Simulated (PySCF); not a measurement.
Gas-phase reaction: WO₂F₂ + 4 F ⇌ WOF₄ + F₂O

Computed with PySCF (xtb for GFN2) and rigid-rotor harmonic-oscillator thermochemistry at 1 bar. † marks an energy on the PBE0/def2-TZVP geometry and frequencies; other levels use their own. CCSD(T) freezes the core. Open shells (unrestricted): F (multiplicity 2, electronic degeneracy 6); the rest are closed-shell singlets. GFN2 has no spin-polarisation term. Spin-orbit splitting is ignored; it lowers the true energy and changes the entropy of F. B3LYP is the form with VWN-RPA correlation. W: scalar-relativistic def2 core potential, no spin-orbit coupling. WO₂F₂: computed as isolated molecules; such fragments, hydroxides, amides, oligomers or adducts are transient or little studied in the gas. CCSD(T) isn't extrapolated to the basis-set limit; its ΔH°(298 K) is -602.5 kJ in def2-SVP and -662.9 kJ in def2-TZVPP. The harmonic model lacks anharmonicity and excited electronic states, which grow with temperature; levels with a mode under 35 cm⁻¹ are left out. Soft modes under 120 cm⁻¹ make the harmonic entropy rough for WOF₄. Warning, large T1 diagnostic: WO₂F₂, WOF₄ (CCSD(T)/def2-SVP†). Warning, point group unlike the PBE0 one: WO₂F₂ (GFN2-xTB).

```tsv
level	ΔE electronic, kJ	ΔH°(298 K), kJ	ΔS°(298 K), J/K	ΔG°(1600 K), kJ
B3LYP/def2-TZVP†	-712	-703	-376	-87
BLYP/def2-TZVP†	-793	-784	-376	-168
CCSD(T)/def2-SVP†	-612	-603	-376	13
GFN2-xTB	-1060	-1054	-379	-438
HF/def2-TZVP†	-137	-128	-376	488
M06-2X/def2-TZVP†	-700	-691	-376	-75
PBE0/def2-QZVP†	-711	-702	-376	-86
PBE0/def2-TZVP	-707	-697	-376	-81
r2SCAN/def2-TZVP†	-757	-748	-376	-132
LDA/def2-TZVP†	-1121	-1112	-376	-496
ωB97X-V/def2-TZVP†	-738	-729	-376	-113
```
ΔH° is lowest at LDA/def2-TZVP† and highest at HF/def2-TZVP†. No reference value is set beside these.
